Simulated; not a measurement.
The Si1–H4 bond of H2I2Si (SMILES I[SiH2]I) is stretched (multiplicity 1, the rest rigid).
Geometry at rest (charge 0, multiplicity 1):
```xyz
5

Si    -0.0122    -1.1781     0.0394
I      2.0298     0.1732     0.0177
I     -2.0258     0.2136    -0.0307
H     -0.0349    -1.9618     1.2861
H     -0.0066    -2.0437    -1.1520
```

Cores are frozen in the correlated methods. Filled d and f shells under p-block atoms count as core.

The values were computed with an electronic-structure code. Values without a source in brackets are computed. In def2 rows elements past Kr take small-core potentials, without spin–orbit coupling.

Energies above the point at 1.473 Å (the B3LYP-D3(BJ) bond length), FIC-MRCISD+Q on CASSCF(2,2)/def2-TZVPP (kcal/mol): 5.73 at 1.325 Å; 3.88 at 1.620 Å; 90.99 at 4.713 Å.

### Question
Take the last value as the depth D of a Morse curve D(1 − e^(−a(R − R₀)))², fit a and R₀ to the two near points, and test it at 1.988 and 2.577 Å.

### Answer

With D = 91.0, both near points (counted from the curve's value at 1.473 Å) are met by a = 1.55 Å⁻¹ and R₀ = 1.470 Å, so k = 2Da² = 435 kcal/(mol Å²). The curve then gives 27.6 and 61.1 kcal/mol; the level itself gives 28.8 and 66.5, so Morse is off by -1.1 and -5.4.
